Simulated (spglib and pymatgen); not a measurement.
```cif
data_Ni64Sc24Si28
_chemical_formula_sum 'Sc24 Si28 Ni64'
_space_group_name_H-M_alt 'Fm-3m'
_space_group_IT_number 225
_space_group_name_Hall '-F 4 2 3'
_cell_length_a 11.35108
_cell_length_b 11.35108
_cell_length_c 11.35108
_cell_angle_alpha 90.000
_cell_angle_beta 90.000
_cell_angle_gamma 90.000
loop_
_atom_site_label
_atom_site_type_symbol
_atom_site_symmetry_multiplicity
_atom_site_Wyckoff_symbol
_atom_site_fract_x
_atom_site_fract_y
_atom_site_fract_z
_atom_site_occupancy
Sc1 Sc 24 e 0.00000 0.00000 0.20850 1
Si1 Si 4 b 0.50000 0.50000 0.50000 1
Si2 Si 24 d 0.00000 0.25000 0.25000 1
Ni1 Ni 32 f 0.38054 0.38054 0.38054 1
Ni2 Ni 32 f 0.16948 0.16948 0.16948 1
```

**Question.** Compute the powder pattern for Cu Kα radiation (λ = 1.54184 Å).

**Answer.** Simulated powder pattern, Cu Kα, λ = 1.54184 Å (kinematic, ideal powder, no thermal factors, no anomalous dispersion; the 30 strongest lines at most, above 1 %, up to 2θ = 90°):

```csv
2θ (°),d (Å),I/Imax (%),hkl
13.51,6.554,16,(111)
15.61,5.676,22,(200)
22.15,4.013,1.9,(220)
27.21,3.277,3.3,(222)
31.53,2.838,15,(400)
35.36,2.538,5.4,(420)
38.87,2.317,13,(422)
41.33,2.185,76,(511)+(333)
45.19,2.007,100,(440)
47.38,1.919,38,(531)
48.10,1.892,13,(600)+(442)
50.88,1.795,13,(620)
52.89,1.731,20,(533)
53.55,1.711,4.6,(622)
56.14,1.638,1.6,(444)
58.03,1.589,2.5,(711)+(551)
62.89,1.478,3.3,(731)+(553)
65.82,1.419,4.1,(800)
68.12,1.377,1.3,(820)+(644)
70.38,1.338,13,(660)+(822)
72.05,1.311,9.5,(555)+(751)
76.45,1.246,12,(753)+(911)
76.99,1.239,3.4,(842)
79.15,1.210,1.9,(664)
80.76,1.190,13,(931)
83.43,1.159,14,(844)
85.03,1.141,19,(933)+(771)
85.56,1.135,5.0,(860)+(10 0 0)
89.26,1.097,5.3,(951)+(773)
89.79,1.092,4.6,(666)+(10 2 2)
```

Structure: Materials Project mp-5382, relaxed with DFT. Worked out with spglib and pymatgen to 0.01 Å.
